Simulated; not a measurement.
Output of an unnamed-code run (abridged):

```
WARN basis.ecutwfc = 420 eV, the default
WARN dft: RAYON_NUM_THREADS=1 ignored (pool sized by the plan → 1); use --threads N
Pseudopotentials: kind: paw
Pseudopotential: Hf, paw, valence charge 26
Pseudopotential: Te, paw, valence charge 16
Crystal: 4 atoms, lattice volume = 192.322 Å³
Basis set: ecut = 420 eV, 3743 PW (Γ)
Bands: 51, of which v1, the nominal top of the filled ones, is band 42 counted from 1 (41 counted from 0)
Symmetry: 8 space group operations
Space group: P4mm (ITA 99), of the structure as read, at distance tolerance 5.8e-5 Å
k-points: 10 of 36
PAW frozen core: Hf, regenerated for the run's functional, and the local potential with it
PAW frozen core: Te, regenerated for the run's functional, and the local potential with it
Initial density: superposition of atomic densities (neutral atoms: chi_scale 0, normalization atom), corrected by the library's trained network
Initial wavefunctions: pseudopotential atomic-orbital guess
Eigensolver: davidson
Functional: x = slater, c = lda
SCF iter   1: F=—  HF=-44607.906493 eV  |F-HF|=—  |Δ(HF+E_count)|=         —  Δρ=5.73e-3  dr2=2.23e-1  ethr=1.77e-3  ⟨swp⟩=8.2  Hψ=1933  notcnv=0
all-band conjugate gradients solve this SCF's bands
preconditioner: auto → LDOS
SCF iter   2: F=—  HF=-44607.887555 eV  |F-HF|=—  |Δ(HF+E_count)|=   1.89e-2  Δρ=2.27e-3  dr2=3.11e-2  ethr=2.65e-4  ⟨swp⟩=2.7  Hψ=772  notcnv=0
SCF iter   3: F=—  HF=-44607.884232 eV  |F-HF|=—  |Δ(HF+E_count)|=   3.32e-3  Δρ=1.15e-3  dr2=4.27e-3  ethr=3.70e-5  ⟨swp⟩=2.1  Hψ=901  notcnv=0
SCF iter   4: F=—  HF=-44607.883075 eV  |F-HF|=—  |Δ(HF+E_count)|=   1.16e-3  Δρ=3.83e-4  dr2=3.68e-4  ethr=5.09e-6  ⟨swp⟩=2.0  Hψ=872  notcnv=0
SCF iter   5: F=—  HF=-44607.883096 eV  |F-HF|=—  |Δ(HF+E_count)|=   2.08e-5  Δρ=2.12e-4  dr2=1.31e-4  ethr=4.38e-7  ⟨swp⟩=2.2  Hψ=938  notcnv=0
SCF iter   6: F=—  HF=-44607.883056 eV  |F-HF|=—  |Δ(HF+E_count)|=   3.93e-5  Δρ=6.77e-5  dr2=1.08e-5  ethr=1.55e-7  ⟨swp⟩=2.0  Hψ=942  notcnv=0
SCF iter   7: F=—  HF=-44607.883058 eV  |F-HF|=—  |Δ(HF+E_count)|=   1.52e-6  Δρ=1.87e-5  dr2=1.12e-6  ethr=1.29e-8  ⟨swp⟩=2.0  Hψ=746  notcnv=0
SCF iter   8: F=—  HF=-44607.883058 eV  |F-HF|=—  |Δ(HF+E_count)|=   4.66e-7  Δρ=6.92e-6  dr2=1.01e-7  ethr=1.33e-9  ⟨swp⟩=2.0  Hψ=747  notcnv=0
SCF iter   9: F=-44607.883058 eV  HF=-44607.883058 eV  |F-HF|=3.79e-8  |Δ(HF+E_count)|=   6.63e-8  Δρ=2.22e-6  dr2=3.07e-8  ethr=1.19e-10  ⟨swp⟩=6.3  Hψ=2076  notcnv=0
SCF 1 converged in 9 iterations: F = -44607.883058 eV  dr2 = 3.07e-8
SCF converged after 9 iterations
Free energy (F): -44607.883058 eV
Harris-Foulkes:  -44607.883058 eV  (|F-HF|=3.79e-8)
Internal energy: -44607.735889 eV  (E = F + TS)
E sigma→0 (E₀):  -44607.809473 eV
Entropy (-TS):   -0.147169 eV (-36.792 meV/atom)
Fermi energy:    5.755197 eV
--- Per-component energies (eV) ---
  E_band       = -1324.828491
  E_kinetic    = 1206.808842
  E_local      = -51559.157018  (includes V_loc(G=0)·N_el)
  E_nonlocal   = -3076.932665
  E_hartree    = 25385.484704
  E_xc         = -839.355925
  E_vxc        = -738.645289  (∫ρ·V_xc dr)
  E_paw        = -22388.108043  (= ΣΔE_a)
  E_vpaw       = 2072.132109  (= ΣTr[D̂ρ^β])
  E_aug_tail   = -0.000388  (compensation charges beyond the density's cutoff)
  E_ewald      = 6657.252797
  E_core_change = 6.271808  (= ΣΔE_core)
  E_smearing   = -0.147169  (= −TS)
  E_closure    = -0.000000  (closes the sum)
  Σ components = -44607.883058   (vs F -44607.883058, Δ=0.00e0)
--- Forces (eV/Å), atoms counted from 1 ---
  atom   1  Hf    -0.00000000     0.00000000    -0.34999418
  atom   2  Hf    -0.00000000    -0.00000000    -1.08923678
  atom   3  Te     0.00000000     0.00000000     0.95841402
  atom   4  Te     0.00000000    -0.00000000     0.48080226
  max |Σ_I F_I| component: 1.47e-5 eV/Å
--- Stress (GPa, compression-positive) ---
       -5.226897       0.000000      -0.000000
        0.000000      -5.226897       0.000000
       -0.000000       0.000000      -3.936316
  P = ⅓ Tr σ = -4.7967 GPa (-47.967 kbar)
  The stress holds the Pulay correction. Without it, at fixed plane waves, as pw.x and ABINIT print it: P = -4.8149 GPa
--- Band table (eV; the first three rows and the last of 10) ---
  k-point 0: bands = ["-57.2179", "-56.6894", "-31.5596", "-31.5560", "-31.5560", "-31.5492", "-31.5452", "-30.5607", "-30.5482", "-30.5056", "-30.5056", "-30.4962", "-25.9093", "-25.7068", "-25.7068", "-25.3490", "-25.2603", "-25.2603", "-7.6544", [...]
  k-point 1: bands = ["-57.2169", "-56.6883", "-31.5573", "-31.5564", "-31.5557", "-31.5473", "-31.5467", "-30.5572", "-30.5495", "-30.5068", "-30.5054", "-30.4948", "-25.9053", "-25.7415", "-25.7039", "-25.3437", "-25.2989", "-25.2569", "-7.4220", [...]
  k-point 2: bands = ["-57.2148", "-56.6861", "-31.5599", "-31.5550", "-31.5533", "-31.5498", "-31.5404", "-30.5522", "-30.5506", "-30.5093", "-30.5049", "-30.4915", "-25.8972", "-25.8103", "-25.6980", "-25.3751", "-25.3331", "-25.2501", "-7.2741", [...]
  k-point 9: bands = ["-57.2098", "-56.6808", "-31.5619", "-31.5619", "-31.5576", "-31.5385", "-31.5298", "-30.5591", "-30.5318", "-30.5108", "-30.5108", "-30.4858", "-25.8780", "-25.8255", "-25.8255", "-25.3866", "-25.3866", "-25.3103", "-7.2945", [...]
```

The structure:

```
CELL_PARAMETERS angstrom
      3.54363     0.00000     0.00000
      0.00000     3.54363     0.00000
      0.00000     0.00000    15.31550
ATOMIC_POSITIONS crystal
  Hf 0.00000 0.00000 0.44215
  Hf 0.00000 0.00000 0.67353
  Te 0.50000 0.50000 0.32647
  Te 0.50000 0.50000 0.55784
```

Question: Write an input that gives this output.

Answer: Other spellings and defaults could give the same log, and not every line can be read from it. The input that was run (DFT, LDA (PW92), plane waves, default PAW files made with PBE):

Input for the unnamed code:
```yaml
crystal:
  lattice:
    - [3.543634, 0.000000, 0.000000]
    - [0.000000, 3.543634, 0.000000]
    - [0.000000, 0.000000, 15.315500]
  atoms:
    - { symbol: Hf, position: [0.000000, 0.000000, 0.442153] }
    - { symbol: Hf, position: [0.000000, 0.000000, 0.673533] }
    - { symbol: Te, position: [0.500000, 0.500000, 0.326467] }
    - { symbol: Te, position: [0.500000, 0.500000, 0.557840] }
kpoints:
  mp_grid:
    grid: [6, 6, 1]
hamiltonian:
  xc: lda
  pseudopotentials:
    kind: paw
scf:
  occupations:
    method: fermi_dirac
    width: 0.1
output:
  forces: true
  eigenvalues: true
  stress: true
```

The starting cell was generated: these elements placed on a structure prototype, without a prior relaxation; it need not be a known phase or ordering of this composition. The slab is cut from that crystal, and its faces are unrelaxed. Spin-orbit coupling is off. Spin polarisation is off, though cut faces can carry moments; the slab shows no gap. The two faces of this cut differ, and no dipole correction was used. Forces in this geometry exceed 1 eV/Å.

The unnamed code is a quantum-chemistry and plane-wave program.
